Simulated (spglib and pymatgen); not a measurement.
## BAs5(Pb3O10)2 structure problem

A powder of BAs5(Pb3O10)2 is tetragonal.

Simulated powder pattern, Cu Kα, λ = 1.54184 Å (kinematic, ideal powder, no thermal factors, no anomalous dispersion; the 18 strongest lines at most, above 1 %, up to 2θ = 90°):

| 2θ (°) | I/Imax (%) |
|---|---|
| 17.24 | 14 |
| 19.16 | 61 |
| 24.37 | 24 |
| 25.78 | 57 |
| 25.98 | 45 |
| 28.55 | 58 |
| 29.91 | 100 |
| 34.58 | 28 |
| 38.81 | 15 |
| 39.08 | 14 |
| 39.83 | 12 |
| 43.75 | 34 |
| 44.77 | 15 |
| 47.30 | 15 |
| 50.88 | 30 |
| 52.16 | 24 |
| 56.10 | 12 |
| 63.57 | 16 |

Q: Index the lines and give the lattice centring and cell parameters.

A: Centring P, a = b = 7.337 Å, c = 10.290 Å, α = β = γ = 90.00°. Lines: 17.24° (002), 19.16° (111), 24.37° (112), 25.78° (201), 25.98° (003), 28.55° (121)+(211), 29.91° (202), 34.58° (220), 38.81° (310)+(130), 39.08° (114), 39.83° (131)+(311), 43.75° (223), 44.77° (214)+(124), 47.30° (313)+(133), 50.88° (205), 52.16° (141)+(411), 56.10° (332), 63.57° (144)+(414). The structure behind the pattern has space group P-4 (No. 81); the lines alone need not fix it.

The structure is the DFT-relaxed one (GGA, GGA+U or r2SCAN) of Materials Project entry mp-622018. By spglib and pymatgen, symprec 0.01 Å.
